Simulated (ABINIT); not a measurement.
Band structure of a (100) slab of Si (cut from a parent of space group no. 227; 4 atoms in the cell).

```
CELL_PARAMETERS angstrom
      3.84928     0.00000     0.00000
     -3.84928     3.84928     0.00000
      0.00000     0.00000    18.08280
ATOMIC_POSITIONS crystal
  Si 0.50306 0.00260 0.39040
  Si 0.99653 0.50618 0.60842
  Si 0.49741 0.49490 0.53893
  Si 0.00301 0.99633 0.46226
```

Method of the run: PBE, norm-conserving pseudopotentials (PseudoDojo nc-sr-05 PBE standard) (plane waves; ABINIT).

Settings: pseudos = [Si.upf]; ecut = 490 eV; occopt = 7; tsmear = 0.00367493 Ha; ngkpt = 8 6 1; nshiftk = 1; shiftk = 0 0 0; potentials = PseudoDojo nc-sr-05 PBE standard; kptopt = 1; nstep = 80; toldfe1 = 1e-09 Ha; diemac = 10; ndtset = 2.

The starting cell comes from a database of computed structures (which also holds hypothetical and non-ambient phases and stackings), without a prior relaxation at this level. The slab is cut from that crystal, and its faces are unrelaxed. Its atoms were displaced at random. Spin polarisation is off, though cut faces can carry moments; the slab shows no gap.

Levels in eV from the Fermi level, bands 5 to 12:
```csv
point,5,6,7,8,9,10,11,12
M,-3.01,-2.99,-1.35,-1.29,0.17,0.19,2.77,2.83
Γ,-1.92,-1.48,-0.77,0.40,1.24,1.63,1.84,2.91
X,-1.36,-1.32,-1.24,-1.08,0.92,0.96,2.61,2.74
```

Bands cross the Fermi level along this path, so the cell is metallic at this level.
